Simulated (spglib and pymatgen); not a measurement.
KSn4(PO4)3: trigonal, a = 10.0684 Å, b = 10.0684 Å, c = 25.2355 Å, α = 90.00°, β = 90.00°, γ = 120.00°.

**Question.** Give the spacings of the planes (2 1 -1) and (-1 3 1) and the angle between them.

**Answer.** d(2 1 -1) = 3.268 Å, d(-1 3 1) = 3.268 Å, angle between normals 61.7°; both lie in the zone [4 -1 7].

**Question.** Compute d for (1 3 -1) and (010) and their interplanar angle.

**Answer.** d(1 3 -1) = 2.407 Å, d(010) = 8.719 Å, angle between normals 14.9°; both lie in the zone [101].

**Question.** Give the spacings of the planes (233) and (2 -1 0) and the angle between them.

**Answer.** d(233) = 1.946 Å, d(2 -1 0) = 5.034 Å, angle between normals 67.3°; both lie in the zone [3 6 -8].

Coordinates from mp-6755 of the Materials Project (computed, not measured). By spglib and pymatgen, symprec 0.01 Å.
